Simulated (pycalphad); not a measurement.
All values are pycalphad results on the COST 507 light-alloy database (1999) (1 atm), not direct measurements. The data set is of 1999 and partly superseded. Kinetics are ignored, which matters at the lower temperatures.

**Question.** How does the equilibrium phase assembly of Mg-0.9053Al-13.42Cu (wt.%) change on cooling from 1050 K to 350 K?

**Answer.** 
| T (K) | phases above | phases below |
|---|---|---|
| 870.5 | liquid | hcp + liquid |
| 774.6 | hcp + liquid | hcp + LAVES_C15 + liquid |
| 754.3 | hcp + LAVES_C15 + liquid | CUMG2 + hcp + LAVES_C15 |
Changes were sought between steps of 25 K, so a narrower field can be missed.

Database names, with the compositions (at.%) that they take in these runs: CUMG2: Mg 67 Cu 33; LAVES_C15: Cu 45-47 Mg 33 Al 19-22.
